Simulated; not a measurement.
# Relaxation of the atoms of VSi₂ (P1, 9 atoms in the cell) at several settings

```
CELL_PARAMETERS angstrom
      4.53480     0.00000     0.00000
     -2.26740     3.92725     0.00000
      0.00000     0.00000     6.31890
ATOMIC_POSITIONS crystal
  V  0.00129 0.49284 0.16410
  V  0.50548 0.00060 0.49823
  V  0.49487 0.50077 0.83080
  Si 0.84099 0.67939 0.49543
  Si 0.16235 0.83278 0.83786
  Si 0.32336 0.16405 0.16578
  Si 0.16194 0.32935 0.50117
  Si 0.83564 0.16602 0.83385
  Si 0.67409 0.83420 0.17277
```

Base: the program with PBEsol, PAW files made with PBE. Its settings: basis.ecutwfc = 30.9 Ry; kpoints.mp_grid.grid = 7 7 4; hamiltonian.xc = pbesol; hamiltonian.pseudopotentials = {kind: paw} (the program's default PAW files); scf.occupations.method = cold; scf.occupations.width = 0.0037 Ry. Starting volume 12.50 Å³ per atom.

Each line gives the change from the base single point and the result:

- relax: default → atoms: pressure -0.83 GPa; largest force (vector length) 0.012 eV/Å; relaxation steps 4; free energy against the base single point -7.1 meV/atom.
- atoms moved at random; relax: default → atoms; relax.f_tol: default → 0.1 eV/Å: pressure -0.82 GPa; largest force (vector length) 0.017 eV/Å; relaxation steps 4; free energy against the base single point -7.1 meV/atom.
- atoms moved at random; scf.convergence.dr2_threshold: default (1e-07 eV) → 0.001 eV; relax: default → atoms; relax.f_tol: default → 0.03 eV/Å: pressure -0.83 GPa; largest force (vector length) 0.011 eV/Å; relaxation steps 3; free energy against the base single point -7.1 meV/atom.

The starting cell comes from a database of computed structures (which also holds hypothetical and non-ambient phases and stackings), without a prior relaxation at this level. Its atoms were displaced at random from the sites of space group no. 180. Spin polarisation is off. The program's pressure includes its estimate of the finite-basis (Pulay) stress.

Keys are those of the program.
